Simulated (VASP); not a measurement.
# Al10HC: core-level shifts, part 3 of 3

Wanted: the chemical shifts that photoemission would resolve in Al10HC.

VASP 6.6.1, plane waves and PAW; the level of theory is named at each step.

So far. Step 2 (Relaxation): The forces on the free atoms are under 0.05 eV/Å, while the fixed ones keep up to 0.57 eV/Å. Step 4 (Core hole, atom Al3): This is the reference for holes on Al.

## Step 5: Core hole, atom Al4 (continued)

Level of this step: final-state core hole with the electron kept at the Fermi level, LDA; plane waves and PAW (Al, H, C, Al) (VASP).

Parts of OUTCAR (step 5):

```text
 POSITION                                       TOTAL-FORCE (eV/Angst)
 -----------------------------------------------------------------------------------
      4.03988      0.00000     13.06220        -0.001160      0.000000     -0.667663
      0.01184      1.42836     15.30908         0.004407      0.000000      0.034871
      0.00700      1.42836     14.21360         0.004022      0.000000     -0.280049
      8.07560      0.00000     13.02331         0.000389      0.000000      0.306299
      2.07546      1.42836     11.73651         0.308044      0.000000      0.261084
      6.00261      1.42836     11.73408        -0.316626      0.000000      0.252323
      0.00000      0.00000     10.35671         0.003147      0.000000     -0.164311
      4.04000      0.00000     10.35671        -0.005351      0.000000     -0.330439
      2.02000      1.42836      8.92836         0.218516      0.000000     -0.110295
      6.06000      1.42836      8.92836        -0.216464      0.000000     -0.111805
      0.00000      0.00000      7.50000         0.000407      0.000000      0.436536
      4.04000      0.00000      7.50000         0.000669      0.000000      0.373449
 -----------------------------------------------------------------------------------
    total drift:                               -0.000533     -0.000000     -0.012261

  FREE ENERGIE OF THE ION-ELECTRON SYSTEM (eV)
  ---------------------------------------------------
  free  energy   TOTEN  =       -58.5588212945 eV

  energy  without entropy=      -58.5251502586  energy(sigma->0) =      -58.54198578

[... 2 parts as in an earlier step ...]

[... 1 further part left out ...]
[key lines of the parts left out:]
E-fermi :  -0.5336
```

Against the hole on Al3 the energy differs by +1.01 eV.

## Step 6: Core hole, atom Al7

The same hole on the next atom.

The input, INCAR:

```
SYSTEM = Al10HC
PREC = Normal
ENCUT = 400
EDIFF = 1E-05
NELM = 120
ISMEAR = 0
SIGMA = 0.1
LREAL = Auto
ALGO = Fast
GGA = CA
NBANDS = 29
LWAVE = .FALSE.
LCHARG = .FALSE.
KPAR = 2
NCORE = 4
ICORELEVEL = 2
CLNT = 1
CLN = 2
CLL = 1
CLZ = 1
ISIF = 0
```

The input, POSCAR:

```
Al10HC
1.0
    8.0800000000      0.0000000000      0.0000000000
    0.0000000000      2.8567113960      0.0000000000
    0.0000000000      0.0000000000     23.2634227920
Al H C Al
1 1 1 9
Direct
    0.0000000000      0.0000000000      0.4451929320
    0.0014648024      0.5000000000      0.6580749279
    0.0008666822      0.5000000000      0.6109849556
    0.9994551760      0.0000000000      0.5598193039
    0.4999849665      0.0000000000      0.5614906872
    0.2568633613      0.5000000000      0.5045049170
    0.7428968649      0.5000000000      0.5044003714
    0.5000000000      0.0000000000      0.4451929320
    0.2500000000      0.5000000000      0.3837937250
    0.7500000000      0.5000000000      0.3837937250
    0.0000000000      0.0000000000      0.3223945190
    0.5000000000      0.0000000000      0.3223945190
```

The input, KPOINTS:

```
Automatic mesh
0
Gamma
3 7 1
0 0 0
```

PAW data sets: Al, H, C and Al (PBE family, release 64).

The run is started by

```bash
mpirun -np 8 vasp_std
```

What it wrote:

```text
[... set-up lines as in an earlier step ...]
 entering main loop
       N       E                     dE             d eps       ncg     rms          rms(c)
DAV:   1     0.118303969744E+03    0.11830E+03   -0.99327E+03   464   0.720E+02
DAV:   2    -0.484455105221E+02   -0.16675E+03   -0.15810E+03   616   0.154E+02
DAV:   3    -0.671746202819E+02   -0.18729E+02   -0.17797E+02   704   0.473E+01
DAV:   4    -0.678503178085E+02   -0.67570E+00   -0.67278E+00   608   0.105E+01
[...]
RMM:  23    -0.584009774350E+02   -0.22553E-04   -0.19983E-06   291   0.550E-03    0.546E-04
RMM:  24    -0.584009886374E+02   -0.11202E-04   -0.11364E-06   250   0.475E-03    0.457E-04
RMM:  25    -0.584009924806E+02   -0.38432E-05   -0.71657E-07   225   0.414E-03
   1 F= -.58400992E+02 E0= -.58391163E+02  d E =-.196587E-01
```

Wall time 4.2 s (8 MPI ranks of Intel Xeon 6975P-C (Granite Rapids), shared host); peak memory 1.2 GiB; 30 s of CPU time.

OUTCAR, selected parts (step 6):

```text
 POSITION                                       TOTAL-FORCE (eV/Angst)
 -----------------------------------------------------------------------------------
      0.00000      0.00000     10.35671         0.005018      0.000000      0.126266
      0.01184      1.42836     15.30908         0.005842      0.000000      0.054976
      0.00700      1.42836     14.21360         0.003300      0.000000     -0.451507
      8.07560      0.00000     13.02331        -0.001920      0.000000      0.125646
      4.03988      0.00000     13.06220        -0.001808      0.000000      0.178768
      2.07546      1.42836     11.73651        -0.185880      0.000000     -0.149392
      6.00261      1.42836     11.73408         0.177272      0.000000     -0.158510
      4.04000      0.00000     10.35671        -0.004559      0.000000     -0.483948
      2.02000      1.42836      8.92836         0.013671      0.000000      0.013727
      6.06000      1.42836      8.92836        -0.011578      0.000000      0.013537
      0.00000      0.00000      7.50000         0.000865      0.000000      0.307008
      4.04000      0.00000      7.50000        -0.000224      0.000000      0.423429
 -----------------------------------------------------------------------------------
    total drift:                               -0.001306     -0.000000     -0.010635

  FREE ENERGIE OF THE ION-ELECTRON SYSTEM (eV)
  ---------------------------------------------------
  free  energy   TOTEN  =       -58.4009924806 eV

  energy  without entropy=      -58.3813337883  energy(sigma->0) =      -58.39116313

[... 2 parts as in an earlier step ...]

[... 1 further part left out ...]
[key lines of the parts left out:]
E-fermi :  -0.3387
```

Against the hole on Al3 the energy differs by +1.17 eV.

## Step 7: Summary

This step: core-level shifts, LDA; plane waves and PAW (VASP 6.6.1).

No new run; the numbers come from the runs before.

A positive shift is a higher binding energy. Cost is wall time times ranks on a shared host. Core-level shifts:

```
atom   region  shell  Kohn-Sham level below the Fermi level (eV)  initial-state shift (eV)  final-state shift (eV)  shifts are from  cost (core minutes)
 Al3  layer 1     2p                                       63.17                         0                       0              Al3                 0.59
 Al4  layer 1     2p                                       64.82                     1.643                   1.015              Al3                 0.59
 Al7  layer 3     2p                                       64.71                     1.531                   1.166              Al3                 0.56
```

## Step 8: Results

| Property | Result |
| --- | --- |
| Al4 2p (layer 1), from Al3 | initial state +1.64 eV, final state +1.01 eV |
| Al7 2p (layer 3), from Al3 | initial state +1.53 eV, final state +1.17 eV |

In words: Against Al3, Al4 is shifted by +1.64 eV in the initial state and by +1.01 eV with the hole; against Al3, Al7 is shifted by +1.53 eV in the initial state and by +1.17 eV with the hole (energies extrapolated to zero smearing). Only these atoms were given a hole, so other sites aren't ranked. The difference of the two pictures holds the screening of the hole, but also the cell's limits: holes repeat 2.9 Å apart, and the electron from the core stays in the cell, where it moves the Fermi energy by -0.16 to +0.10 eV, less than the shifts themselves. Cell size, mesh and smearing weren't varied between the hole runs, and no dipole correction was applied to the slab. On their mesh the free atoms carry forces of up to 0.31 eV/Å, since the relaxation used another. The other core electrons are frozen, spin-orbit splitting and multiplets are absent, and only shifts between atoms of one element are meaningful.

[Lines on the potential files, build, host, timing and source positions are cut from VASP's logs without a mark.]

[Logs are printed without paths, hosts, clocks, repeated set-up lines and the standing remarks that a program may print on its own settings, such as how far it seeks lower states.]

[Hosts, paths, dates, database ids (printed as entryN), source tags and the programs' standing remarks are cut or masked in the printed files.]
